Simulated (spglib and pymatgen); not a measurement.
Zr$_{2}$PbC: a form to analyse

An unreduced description of a crystal follows.

```cif
data_C2Pb2Zr4
_chemical_formula_sum 'C2 Pb2 Zr4'
_space_group_name_H-M_alt 'P 1'
_space_group_IT_number 1
_cell_length_a 3.40850
_cell_length_b 14.84444
_cell_length_c 15.23074
_cell_angle_alpha 12.932
_cell_angle_beta 83.575
_cell_angle_gamma 90.000
loop_
_space_group_symop_operation_xyz
  'x, y, z'
loop_
_atom_site_label
_atom_site_type_symbol
_atom_site_fract_x
_atom_site_fract_y
_atom_site_fract_z
_atom_site_occupancy
C1 C 0.35347 0.07504 0.73742 1
C2 C 0.35347 0.57504 0.73742 1
Pb1 Pb 0.68680 0.99171 0.07075 1
Pb2 Pb 0.02013 0.15838 0.40408 1
Zr1 Zr 0.68680 0.32414 0.07075 1
Zr2 Zr 0.02013 0.82595 0.40408 1
Zr3 Zr 0.68680 0.65928 0.07075 1
Zr4 Zr 0.02013 0.49081 0.40408 1
```

**Question.** Reduce this cell to its standard setting and name the space group.

**Answer.** Hexagonal, point group 6/mmm, Pearson symbol hP8; the primitive cell holds 8 atoms. Sites, in one of the equivalent choices of origin:

Space group P6₃/mmc (No. 194); a = b = 3.409 Å, c = 14.844 Å, α = β = 90.00°, γ = 120.00°

| atom | site | symmetry | x | y | z |
|---|---|---|---|---|---|
| Zr | 4f | 3m. | 0.3333 | 0.6667 | 0.0824 |
| Pb | 2d | -6m2 | 0.6667 | 0.3333 | 0.2500 |
| C | 2a | -3m. | 0.0000 | 0.0000 | 0.0000 |

Structure: Materials Project mp-1079992, relaxed with DFT. Analysis: spglib and pymatgen, 0.01 Å.
